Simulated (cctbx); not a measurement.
## Ce4Ti2P15Rh across an absorption edge

Space group Cm (no. 8), a = 13.8490 Å, b = 16.9780 Å, c = 3.9130 Å, α = 90.00°, β = 105.49°, γ = 90.00°.

```csv
atom,mult.,x,y,z,Ueq (Å²)
Ce1,4,0.1381,0.8720,0.0763,0.0042
Ce2,4,0.4967,0.8228,0.9050,0.0034
Rh1,2,0.7239,0,0.6417,0.0044
Ti1,4,0.8611,0.1321,0.7936,0.0047
P1,2,0.0080,0,0.9703,0.0064
P2,4,0.4983,0.7017,0.4180,0.0049
P3,4,0.2839,0.7963,0.7120,0.0064
P4,4,0.7195,0.2042,0.1351,0.0058
P5,2,0.4029,0,0.8141,0.0067
P6,2,0.5994,0,0.0189,0.0064
P7,4,0.6348,0.1192,0.5554,0.0058
P8,4,0.3609,0.8914,0.2753,0.0069
P9,2,0.1635,0,0.5883,0.0053
P10,2,0.8357,0,0.2581,0.0066
```

This is a model crystal, built by substitution and not relaxed, with assumed displacement parameters.

Calculated with cctbx: free-atom f′ and f″ from the Sasaki tables, no fine structure; amplitudes in electrons.

How do |F(hkl)| and |F(−h−k−l)| change across the Rh K edge?

```text
E (eV)    f'(Rh)   f''           |F|4 2 0        |F|3 3 0        |F|2 2 0        |F|4 0 0
  22620   -3.25   0.57      189.0/ 188.5    270.1/ 265.9    146.0/ 147.1     89.4/  90.8
  22970   -3.99   0.56      189.9/ 189.5    269.1/ 265.1    144.5/ 145.6     88.7/  90.2
  23100   -4.67   0.55      190.8/ 190.5    268.3/ 264.4    143.1/ 144.2     88.1/  89.6
  23160   -5.33   0.55      191.7/ 191.4    267.5/ 263.7    141.8/ 142.9     87.5/  89.1
  23190   -5.98   0.55      192.6/ 192.3    266.8/ 263.1    140.5/ 141.6     86.9/  88.6
  23205   -6.62   0.55      193.5/ 193.2    266.1/ 262.5    139.3/ 140.3     86.4/  88.2
  23212   -7.19   0.55      194.3/ 194.0    265.5/ 262.0    138.2/ 139.2     85.9/  87.8
  23216   -7.80   0.55      195.1/ 194.9    264.8/ 261.4    137.0/ 138.0     85.5/  87.4
  23224   -8.75   3.65      192.2/ 200.5    258.6/ 266.0    136.3/ 135.5     79.1/  92.6
  23228   -7.54   3.65      190.5/ 198.8    259.9/ 267.1    138.7/ 137.9     80.0/  93.4
  23235   -6.80   3.65      189.4/ 197.7    260.7/ 267.8    140.1/ 139.4     80.7/  93.8
  23250   -6.06   3.64      188.4/ 196.7    261.5/ 268.4    141.6/ 140.9     81.3/  94.3
  23280   -5.34   3.63      187.3/ 195.7    262.3/ 269.1    143.0/ 142.3     82.0/  94.8
  23370   -4.39   3.61      186.0/ 194.3    263.3/ 269.9    144.8/ 144.2     82.9/  95.4
  23620   -3.37   3.54      184.6/ 192.8    264.4/ 270.7    146.7/ 146.2     84.0/  96.0
```

The edge is at 23220 eV. f′ of Rh falls from -4.7 e at 23100 eV to -7.8 e at 4 eV below it, and f″ steps from 0.55 to 3.65 e across it. Over that approach |F| changes by +2 % (4 2 0), -1 % (3 3 0), -4 % (2 2 0) and -3 % (4 0 0): a reflection falls where Rh scatters in phase with the total and rises where it scatters against it; it hardly moves where the Rh term is small or cancels by symmetry or lies in quadrature to the total. The f″ term interferes with the normal scattering with opposite sign for the two Friedel mates. The largest Friedel difference in the scan is 15.7 % of the mean (4 0 0, at 23224 eV).

Run time: 0.29 s on 1 thread of Intel Xeon Platinum 8259CL at 2.50GHz (Skylake/Cascade Lake), shared host (cctbx, resonant scattering, Ce4Ti2P15Rh).

[Logs are printed without paths, hosts, clocks, repeated set-up lines and the standing remarks that a program may print on its own settings, such as how far it seeks lower states.]
